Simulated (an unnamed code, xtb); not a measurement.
Isomer energy: GFN2-xTB against PBE0 for 22 period-3 main-group species (kcal/mol; each level at its own relaxed geometries; xtb for GFN2-xTB; the unnamed code for the rest; where no basis is named, def2-TZVP; DFT functionals carry a dispersion term only where D3 is named).

| species | quantity | GFN2-xTB |
|---|---|---|
| C2H7FSi, singlet | C[SiH2]CF (C1) above C[SiH](C)F (Cs) | 44.5 |
| CH7FSi2, singlet | FC[SiH2][SiH3] (C1) above F[SiH2]C[SiH3] (Cs) | 51.5 |
| C2H8F2Si2 (SMILES F[SiH2]CC[SiH2]F), singlet | FCC[SiH2][SiH2]F (C1) above F[SiH2]CC[SiH2]F (C2) | 45.9 |
| C4H8Si, singlet | CC1=C(C)[SiH2]1 (C2v) above CC1=C[SiH2]C1 (Cs) | 22.2 |
| CH2Cl2Si, singlet | [SiH2]=C(Cl)Cl (C2v) above C=[Si](Cl)Cl (C2v) | 53.6 |
| C3H10Si, singlet | CCC[SiH3] (Cs) above C[SiH](C)C (C3v) | -9.0 |
| CH2F2Si, singlet | FC[Si]F (Cs) above C=[Si](F)F (C2v) | 30.0 |
| C2H8Cl2Si2, singlet | C[SiH2][Si@H](Cl)CCl (C1) above C[Si@H](Cl)C[SiH2]Cl (C1) | 37.9 |
| C2H6OSi2, singlet | C=C[Si@@H]1O[SiH2]1 (C1) above C1=C[SiH2][SiH2]O1 (Cs) | 22.3 |
| C2H6Si (SMILES C=C[SiH3]), singlet | C=[SiH]C (Cs) above C=C[SiH3] (Cs) | 17.9 |
| C3H12Si2 (SMILES CC[Si@H](C)[SiH3]), singlet | C[SiH2][C@H](C)[SiH3] (C1) above CC[Si@H](C)[SiH3] (C1) | -5.3 |
| CH4F2Si, singlet | FC(F)[SiH3] (Cs) above C[SiH](F)F (Cs) | 83.9 |
| [C4H9Si]+, singlet | C=C[C+](C)[SiH3] (C1) above bonds 1 C–C, 9 C–H, 3 C–Si (C1) | 22.5 |
| C2H8OSi, singlet | COC[SiH3] (Cs) above C[SiH](C)O (Cs) | 34.6 |
| CH9NSi2 (SMILES CN[SiH2][SiH3]), singlet | [SiH3]CN[SiH3] (C1) above CN[SiH2][SiH3] (C1) | -5.3 |
| CH7NSi (SMILES C[SiH2]N), singlet | NC[SiH3] (C1) above C[SiH2]N (C1) | 22.3 |
| C2H10Si2 (SMILES C[SiH2]C[SiH3]), singlet | [SiH3]CC[SiH3] (C2) above C[SiH2]C[SiH3] (C1) | -2.4 |
| C2H7NSi, singlet | C=[SiH]NC (Cs) above C=C[SiH2]N (C1) | 12.5 |
| H6S2Si2, singlet | [SiH3][SiH2]SS (C1) above [SiH3]S[SiH2]S (C1) | 35.3 |
| C2H6Cl2Si2, singlet | Cl[SiH2][C@@H]1[SiH2][C@@H]1Cl (C1) above C=[SiH]C[SiH](Cl)Cl (C1) | 14.1 |
| [C3H11OSi]+ (SMILES C[Si](C)(C)[OH2+]), singlet | CC(C)([OH2+])[SiH3] (C1) above C[Si](C)(C)[OH2+] (Cs) | 26.5 |
| C2H9NSi2, singlet | C[SiH2]/C=N/[SiH3] (C1) above CC[Si@H]1N[SiH2]1 (C1) | -7.4 |

Question: Predict the sign and size of the difference between GFN2-xTB and PBE0 for these rows.

Answer: Over these rows GFN2-xTB lies above PBE0 in 3 and below it in 19. Mean signed difference -12.87 kcal/mol (median -11.89), mean absolute 16.07 kcal/mol. Range: -43.0 ([C3H11OSi]+ (SMILES C[Si](C)(C)[OH2+]), singlet) to +17.6 (C2H6OSi2, singlet); nearest: C2H8F2Si2 (SMILES F[SiH2]CC[SiH2]F), singlet.

```
species                                                                                                    quantity  GFN2-xTB   PBE0  GFN2-xTB − PBE0
-----------------------------------------------  ------------------------------------------------------------------  --------  -----  ---------------
C2H7FSi, singlet                                                               C[SiH2]CF (C1) above C[SiH](C)F (Cs)      44.5   59.8            -15.3
CH7FSi2, singlet                                                      FC[SiH2][SiH3] (C1) above F[SiH2]C[SiH3] (Cs)      51.5   56.2             -4.7
C2H8F2Si2 (SMILES F[SiH2]CC[SiH2]F), singlet                      FCC[SiH2][SiH2]F (C1) above F[SiH2]CC[SiH2]F (C2)      45.9   47.4             -1.6
C4H8Si, singlet                                                      CC1=C(C)[SiH2]1 (C2v) above CC1=C[SiH2]C1 (Cs)      22.2   16.3             +5.9
CH2Cl2Si, singlet                                                     [SiH2]=C(Cl)Cl (C2v) above C=[Si](Cl)Cl (C2v)      53.6   74.2            -20.5
C3H10Si, singlet                                                              CCC[SiH3] (Cs) above C[SiH](C)C (C3v)      -9.0   22.4            -31.4
CH2F2Si, singlet                                                                FC[Si]F (Cs) above C=[Si](F)F (C2v)      30.0   42.4            -12.4
C2H8Cl2Si2, singlet                                       C[SiH2][Si@H](Cl)CCl (C1) above C[Si@H](Cl)C[SiH2]Cl (C1)      37.9   44.1             -6.2
C2H6OSi2, singlet                                            C=C[Si@@H]1O[SiH2]1 (C1) above C1=C[SiH2][SiH2]O1 (Cs)      22.3    4.7            +17.6
C2H6Si (SMILES C=C[SiH3]), singlet                                               C=[SiH]C (Cs) above C=C[SiH3] (Cs)      17.9    6.1            +11.8
C3H12Si2 (SMILES CC[Si@H](C)[SiH3]), singlet                C[SiH2][C@H](C)[SiH3] (C1) above CC[Si@H](C)[SiH3] (C1)      -5.3    2.4             -7.7
CH4F2Si, singlet                                                             FC(F)[SiH3] (Cs) above C[SiH](F)F (Cs)      83.9  108.2            -24.3
[C4H9Si]+, singlet                                      C=C[C+](C)[SiH3] (C1) above bonds 1 C–C, 9 C–H, 3 C–Si (C1)      22.5   41.7            -19.2
C2H8OSi, singlet                                                               COC[SiH3] (Cs) above C[SiH](C)O (Cs)      34.6   66.4            -31.8
CH9NSi2 (SMILES CN[SiH2][SiH3]), singlet                              [SiH3]CN[SiH3] (C1) above CN[SiH2][SiH3] (C1)      -5.3    6.0            -11.4
CH7NSi (SMILES C[SiH2]N), singlet                                                 NC[SiH3] (C1) above C[SiH2]N (C1)      22.3   33.1            -10.8
C2H10Si2 (SMILES C[SiH2]C[SiH3]), singlet                             [SiH3]CC[SiH3] (C2) above C[SiH2]C[SiH3] (C1)      -2.4   16.5            -18.9
C2H7NSi, singlet                                                               C=[SiH]NC (Cs) above C=C[SiH2]N (C1)      12.5   22.3             -9.8
H6S2Si2, singlet                                                      [SiH3][SiH2]SS (C1) above [SiH3]S[SiH2]S (C1)      35.3   37.4             -2.1
C2H6Cl2Si2, singlet                              Cl[SiH2][C@@H]1[SiH2][C@@H]1Cl (C1) above C=[SiH]C[SiH](Cl)Cl (C1)      14.1   36.7            -22.6
[C3H11OSi]+ (SMILES C[Si](C)(C)[OH2+]), singlet               CC(C)([OH2+])[SiH3] (C1) above C[Si](C)(C)[OH2+] (Cs)      26.5   69.4            -43.0
C2H9NSi2, singlet                                              C[SiH2]/C=N/[SiH3] (C1) above CC[Si@H]1N[SiH2]1 (C1)      -7.4   17.2            -24.6
```

Energies are electronic, between relaxed structures, without zero-point terms. PBE0 is itself an approximate functional, so these are differences between two approximations. How the rows were picked: each rests on the lowest structure that PBE0 found for a species, and only if it has the bonds drawn (isomer and cluster sets apart). 366 such values of this class stand on points that pass the checks (modes over 15 cm⁻¹, clear bonding, no singlet with degenerate open orbitals and, where defined, T1 under 0.022 for singlets or 0.03 for open shells and <S²> within 0.1 of the pure value); species with a large T1 in CCSD(T) are not taken. For 77 of them GFN2-xTB reaches like points (same bonds, angles within 12°, torsions within 30°, angle sums at three-coordinate atoms within 8°) that pass too; the other 289 are left out, so the spread may be understated. These 22, one a species, are a random draw from those not tabulated elsewhere. Differences are taken before rounding.
